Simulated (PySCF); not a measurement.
Gas-phase reaction: 2 SiO(OH)2 + 2 H2O2 → 2 Si(OH)4 + O2

Method: PySCF energies plus ideal-gas RRHO corrections (1 bar). † marks an energy on the PBE0/def2-TZVP geometry and frequencies; other levels use their own. MP2 and CCSD(T) freeze the core. 6-31G* has spherical d functions here. Open shells (unrestricted): O2 (multiplicity 3); the rest are closed-shell singlets. B3LYP is the form with VWN-RPA correlation. SiO(OH)2: computed as isolated molecules; such fragments, hydroxides, amides, oligomers or adducts are transient or little studied in the gas. MP2 isn't extrapolated to the basis-set limit. CCSD(T) isn't extrapolated to the basis-set limit.

```
level               ΔH°(298 K), kJ
------------------  --------------
B3LYP/6-31G*            (withheld)
CCSD(T)/def2-SVP†             -806
MP2/def2-SVP†           (withheld)
MP2/def2-TZVPP†               -804
r2SCAN/def2-TZVP†       (withheld)
ωB97M-V/def2-TZVP†            -801
```

Task: What belongs in the gaps?

Result: 
- B3LYP/6-31G*, ΔH°(298 K), kJ: -772
- MP2/def2-SVP†, ΔH°(298 K), kJ: -824
- r2SCAN/def2-TZVP†, ΔH°(298 K), kJ: -817
